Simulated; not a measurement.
A self-consistent single point of FeNi₃ (Pm-3m, 4 atoms in the cell) with the unnamed code.

Method: PBE, harder PAW files (source: dft) (plane waves; the unnamed code).

```yaml
crystal:
  lattice:
    - [3.53429, 0.00000, 0.00000]
    - [0.00000, 3.53429, 0.00000]
    - [0.00000, 0.00000, 3.53429]
  atoms:
    - { symbol: Fe, position: [0.00000, 0.00000, 0.00000], spin: 4.0 }
    - { symbol: Ni, position: [0.00000, 0.50000, 0.50000], spin: 2.0 }
    - { symbol: Ni, position: [0.50000, 0.00000, 0.50000], spin: 2.0 }
    - { symbol: Ni, position: [0.50000, 0.50000, 0.00000], spin: 2.0 }
```
(The spins are starting values, not results.)

Reference input (self-consistent single point, DFT, PBE, plane waves, harder PAW files (source: dft)): basis.ecutwfc = 920 eV; kpoints.mp_grid.grid = 12 12 12; hamiltonian.xc = pbe; hamiltonian.pseudopotentials = {kind: paw, source: dft}; magnetization.spin_polarized = true; scf.occupations.method = cold; scf.occupations.width = 0.2 eV. This run's input differs from it in these lines:

Input for the unnamed code:
```diff
@@ -14,3 +14,3 @@
 kpoints:
-  mp_grid: { grid: [12, 12, 12] }
+  mp_grid: { grid: [9, 9, 9] }
 hamiltonian:
```

The program printed (abridged):

```
SCF iter   1: F=—  HF=-22002.652165 eV  |F-HF|=—  |Δ(HF+E_count)|=         —  Δρ=1.26e-1 (↑1.26e-1 ↓1.19e-1)  dr2=9.87e-1  dr2_m=5.88e0  M=5.216 μB ∫|m|=5.468 μB  β_m=0.30  ethr=1.41e-3  ⟨swp⟩=1.0  Hψ=14715  notcnv=0
Mixer restart at iter 1: flushing history
all-band conjugate gradients solve this SCF's bands
preconditioner: auto → Kerker (q_TF=auto, 2.946 Å⁻¹)
spin=Collinear: Kerker preconditioning applied to the charge; magnetization (m = ρ↑ − ρ↓) channel mixes plain (no charge-response kernel on spin).
   [... lines left out ...]
SCF iter  14: F=—  HF=-22002.278403 eV  |F-HF|=—  |Δ(HF+E_count)|=   2.34e-6  S|Δr|=    0.00e0  Δρ=3.83e-5 (↑1.84e-5 ↓3.83e-5)  dr2=1.24e-7  dr2_m=2.39e-7  M=4.764 μB ∫|m|=5.269 μB  β_m=0.70  ethr=1.27e-9  ⟨swp⟩=2.0  Hψ=5464  notcnv=0  defer=145
SCF iter  15: F=-22002.278403 eV  HF=-22002.278403 eV  |F-HF|=3.06e-8  |Δ(HF+E_count)|=   1.13e-7  S|Δr|=    0.00e0  Δρ=1.16e-5 (↑2.99e-6 ↓1.16e-5)  dr2=4.26e-8  dr2_m=1.76e-8  M=4.764 μB ∫|m|=5.268 μB  ethr=1.43e-10  ⟨swp⟩=8.3  Hψ=12899  notcnv=0
SCF 1 converged in 15 iterations: F = -22002.278403 eV  dr2 = 4.26e-8
Stability not checked (fill_not_monotonic)
Magnetization: 4.7641 μB (37.3820 up, 32.6180 down)
Absolute magnetization: 5.2683 μB (∫|ρ↑−ρ↓|, with the PAW one-centre terms)
Spin contamination: 0.1083 ħ² per cell (⟨S²⟩ above its minimum at these occupations)
Per-site moments (μB) at R_I (Å): [(2.895550069784916, 1.030887467274466), (0.6749089984290294, 1.030887467274466), (0.6749089984290301, 1.030887467274466), (0.6749089984290295, 1.030887467274466)]
Free energy (F): -22002.278403 eV
Internal energy: -22002.263703 eV  (E = F + TS)
E sigma→0 (E₀):  -22002.273503 eV
   [... lines left out ...]
Fermi energy:    18.954616 eV
   [... lines left out ...]
  atom   1  Fe    -0.00000000     0.00000000     0.00000000
   [... zero for the other atoms too ...]
--- Stress (GPa, compression-positive) ---
        1.574922      -0.000000      -0.000000
       -0.000000       1.574922       0.000000
       -0.000000       0.000000       1.574922
  P = ⅓ Tr σ = 1.5749 GPa (15.749 kbar)
  The stress holds the Pulay correction. Without it, at fixed plane waves, as pw.x and ABINIT print it: P = 1.5692 GPa
```

The run converged in 15 iterations. Against the reference run the free energy rises by 2.0 meV/atom, the pressure hardly changes (1.63 to 1.57 GPa) and the size of the net moment moves little (1.21 to 1.19 μB/atom).

The starting cell comes from a database of computed structures (which also holds hypothetical and non-ambient phases and stackings), without a prior relaxation at this level. Its lattice was rescaled by a random factor within 2.5 % of one. The magnetic order is the one reached from the typed start; others were not searched systematically. The unnamed code's pressure includes its estimate of the finite-basis (Pulay) stress.
